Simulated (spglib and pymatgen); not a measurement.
Tm$_{5}$S$_{7}$: monoclinic, a = 12.5962 Å, b = 3.7346 Å, c = 11.4374 Å, α = 90.00°, β = 104.54°, γ = 90.00°.

**Question.** Compute d for (3 -2 1) and (3 3 -1) and their interplanar angle.

**Answer.** d(3 -2 1) = 1.651 Å, d(3 3 -1) = 1.193 Å, angle between normals 138.1°; both lie in the zone [-1 6 15].

**Question.** Compute d for (210) and (1 -1 0) and their interplanar angle.

**Answer.** d(210) = 3.185 Å, d(1 -1 0) = 3.571 Å, angle between normals 131.5°; both lie in the zone [0 0 -1].

**Question.** Compute d for (110) and (120) and their interplanar angle.

**Answer.** d(110) = 3.571 Å, d(120) = 1.846 Å, angle between normals 8.3°; both lie in the zone [001].

Coordinates from mp-1102847 of the Materials Project (computed, not measured). Analysis: spglib and pymatgen, 0.01 Å.
